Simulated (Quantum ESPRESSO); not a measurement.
Cs$_{2}$RbAlCl$_{6}$: field gradients at the nuclei

```xyz
10
Lattice="0.0000 5.4984 5.4984 5.4984 0.0000 5.4984 5.4984 5.4984 0.0000" Properties=species:S:1:pos:R:3 pbc="T T T"
Cs     8.2476     8.2476     8.2476
Cs     2.7492     2.7492     2.7492
Rb     5.4984     5.4984     5.4984
Al     0.0000     0.0000     0.0000
Cl     2.3522     5.4984     5.4984
Cl     8.6446     5.4984     5.4984
Cl     5.4984     2.3522     5.4984
Cl     5.4984     8.6446     5.4984
Cl     5.4984     5.4984     2.3522
Cl     5.4984     5.4984     8.6446
```
Geometry: a computed entry of the Materials Project; it was not checked against measured cells. It is Cs2RbAlCl6 in Fm-3m; whether this form has been observed was not checked. Stability against distortions was not tested.

Computed: field gradients by a PBE PAW density (pw.x of a modified build of Quantum ESPRESSO, JTH datasets) with the all-electron reconstruction of Petrilli and co-workers, 25 Ha, k-mesh 4×4×4 through Γ.

```csv
site,site symmetry,Vzz (10²¹ V/m²),η_Q,∣C_Q∣ (MHz)
"Cs (atoms 1, 2)",-43m,0,–,0 (¹³³Cs)
Rb (atom 3),m-3m,0,–,0 (⁸⁵Rb)
Al (atom 4),m-3m,0,–,0 (²⁷Al)
"Cl (atoms 5, 6, 7, 8, 9, 10)",4mm,10.64,0.00,21.0 (³⁵Cl)
```

Quadrupole moments taken as inputs (sizes, barn, from the tables of PySCF and pymatgen): ¹³³Cs 0.00343, ⁸⁵Rb 0.276, ²⁷Al 0.1466, ³⁵Cl 0.0817.

Principal values are ordered |Vxx| ≤ |Vyy| ≤ |Vzz|, η = (Vxx − Vyy)/Vzz, and C_Q = eQVzz/h is given by its size. Cores are frozen. Against all-electron runs on small test molecules, this scheme's |Vzz| missed by −3 to −9 % on Cl.
